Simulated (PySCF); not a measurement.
Gas-phase reaction: 2 SnO + 2 Br2 = SnO2 + SnBr4

Computed with PySCF (xtb for GFN2) and rigid-rotor harmonic-oscillator thermochemistry at 1 bar. † marks an energy on the PBE0/def2-TZVP geometry and frequencies; other levels use their own. All species are closed-shell singlets. Sn: scalar-relativistic def2 core potential, no spin-orbit coupling. Br: all electrons, no relativistic terms. SnO2: computed as isolated molecules; such fragments, hydroxides, amides, oligomers or adducts are transient or little studied in the gas.

PBE0/def2-TZVP gives ΔH°(298 K) = -420 kJ.

**Question.** What do LDA/def2-TZVP†, GFN2-xTB, ωB97X-V/def2-TZVP† give?

**Answer.** LDA/def2-TZVP†: -436 kJ; GFN2-xTB: -213 kJ; ωB97X-V/def2-TZVP†: -435 kJ. For scale, ΔH°(298 K) is -420 kJ at this level, -415 kJ at ωB97M-V/def2-TZVP†, and runs from -468 to -213 kJ over the 17 levels computed († marks an energy on the PBE0/def2-TZVP geometry).
